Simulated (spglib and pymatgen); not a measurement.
# Mg(NO₃)₂: a form to analyse

```cif
data_Mg4N8O24
_chemical_formula_sum 'Mg4 N8 O24'
_space_group_name_H-M_alt 'Pa-3'
_space_group_IT_number 205
_space_group_name_Hall '-P 2ac 2ab 3'
_cell_length_a 7.53927
_cell_length_b 7.53927
_cell_length_c 7.53927
_cell_angle_alpha 90.000
_cell_angle_beta 90.000
_cell_angle_gamma 90.000
loop_
_atom_site_label
_atom_site_type_symbol
_atom_site_symmetry_multiplicity
_atom_site_Wyckoff_symbol
_atom_site_fract_x
_atom_site_fract_y
_atom_site_fract_z
_atom_site_occupancy
Mg1 Mg 4 b 0.50000 0.50000 0.50000 1
N1 N 8 c 0.17734 0.17734 0.17734 1
O1 O 24 d 0.06034 0.29538 0.17665 1
```

Which lines does a powder of this crystal give with Cu Kα1 radiation (λ = 1.54056 Å)?

Simulated powder pattern, Cu Kα1, λ = 1.54056 Å (kinematic, ideal powder, no thermal factors, no anomalous dispersion; the 30 strongest lines at most, above 1 %, up to 2θ = 90°):

```
2θ (°)  d (Å)  I/Imax (%)          hkl
------  -----  ----------  -----------
20.39   4.353          93        (111)
23.58   3.770          12        (200)
26.41   3.372          79        (210)
28.99   3.078          53        (211)
33.59   2.666         9.3        (220)
35.70   2.513         100        (221)
39.61   2.273         7.3        (311)
41.46   2.176          33        (222)
44.95   2.015          17  (321)+(312)
48.24   1.885         3.4        (400)
49.83   1.829         4.9  (410)+(322)
51.38   1.777          23        (411)
52.89   1.730          13        (331)
54.38   1.686          15  (402)+(420)
55.83   1.645         6.0  (412)+(421)
60.07   1.539         5.9        (422)
61.44   1.508         8.3        (430)
62.79   1.479         9.8  (413)+(431)
64.13   1.451          25  (333)+(511)
66.76   1.400         6.8  (432)+(502)
68.06   1.376         1.7  (512)+(521)
70.61   1.333         1.8        (440)
73.13   1.293         2.4        (433)
74.38   1.274         4.5  (513)+(531)
75.62   1.257         6.2  (600)+(442)
78.07   1.223         1.1  (523)+(532)
80.51   1.192         3.7  (620)+(602)
81.72   1.177          11  (621)+(612)
82.93   1.163         2.6  (514)+(541)
87.73   1.112         1.7  (631)+(613)
```

Structure: Materials Project mp-771046, relaxed with DFT. Analysis: spglib and pymatgen, 0.01 Å.
